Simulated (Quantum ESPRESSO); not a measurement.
## How field gradients follow strain in CsHgF3 (Pm-3m)

```xyz
5
Lattice="4.5954 0.0000 0.0000 0.0000 4.5954 0.0000 0.0000 0.0000 4.5954" Properties=species:S:1:pos:R:3 pbc="T T T"
Cs     0.0000     0.0000     0.0000
Hg     2.2977     2.2977     2.2977
F      0.0000     2.2977     2.2977
F      2.2977     0.0000     2.2977
F      2.2977     2.2977     0.0000
```
The cell was made here from a computed Materials Project entry: atoms relaxed in the unchanged cell (PBE without dispersion, pw.x of a modified build of Quantum ESPRESSO, symmetry kept). The parent is CsHgF3 in Pm-3m; whether this form has been observed was not checked. Stability against distortions was not tested.

The last row's change in full: strained by +2 % along the cube axis and by -1 % across it, atoms relaxed (PBE, pw.x of Quantum ESPRESSO); the other rows go along the same path.

Method: field gradients by the PAW reconstruction of the field gradient on a scalar-relativistic PBE ground state (Quantum ESPRESSO, JTH datasets), 22.5 Ha, k-mesh 5×5×5 through Γ. Values are those of the named site's first atom. Cores are frozen. Against all-electron runs on small test molecules, this scheme's |Vzz| missed by −6 to +4 % (−29 % in KF) on F. Cs, Hg had no test against all-electron runs. Spin–orbit coupling is left out, a limit on Cs, Hg. Static lattice: thermal averaging is not included.

Unchanged cell: Vzz Cs (a.u.) = 0.000, Vzz Hg (a.u.) = 0.000, Vzz F1 (a.u.) = 1.359, Vzz F2 (a.u.) = 1.359.

### Question
How do these values move along the path (axial strain (%): -2, +2)?

### Answer
```
axial strain (%)  Vzz Cs (a.u.)  Vzz Hg (a.u.)  Vzz F1 (a.u.)  Vzz F2 (a.u.)
----------------  -------------  -------------  -------------  -------------
-2                       -0.038         -0.544          1.306          1.464
0                         0.000          0.000          1.359          1.359
+2                        0.055          0.537          1.408          1.258
```

As single numbers, gradients under 0.02 a.u. lie near what cutoff and mesh leave (some 0.003 a.u. in our sweeps); these rows share cutoff and mesh counts, so their differences are steadier.
